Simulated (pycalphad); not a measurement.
Computed with pycalphad from the COST 507 light-alloy database (1999), at 1 atm. The data set is of 1999 and partly superseded. Phase fractions are per mole of atoms.

Give the equilibrium state of Sn-24.6Zn (wt.%) at 117 °C.

bct (Sn), fraction 0.630, with 0.19 Zn wt.%; hcp (Zn), fraction 0.370, with 99.99 Zn wt.%.

Give the equilibrium state of Sn-24.6Zn (wt.%) at 227 °C.


```
T = 500.00 K, P = 101325 Pa, N = 1 mol of atoms
G = -25761 J/mol, H = 12448 J/mol, S = 76.42 J/(mol K)  (SER reference)
chemical potentials (J/mol): Sn -27820, Zn -22287
phase             fraction      x(Sn)      x(Zn)
LIQUID              0.7710     0.8143     0.1857
HCP_ZN              0.2290   0.000706     0.9993
```

HCP_ZN is hcp (Zn).
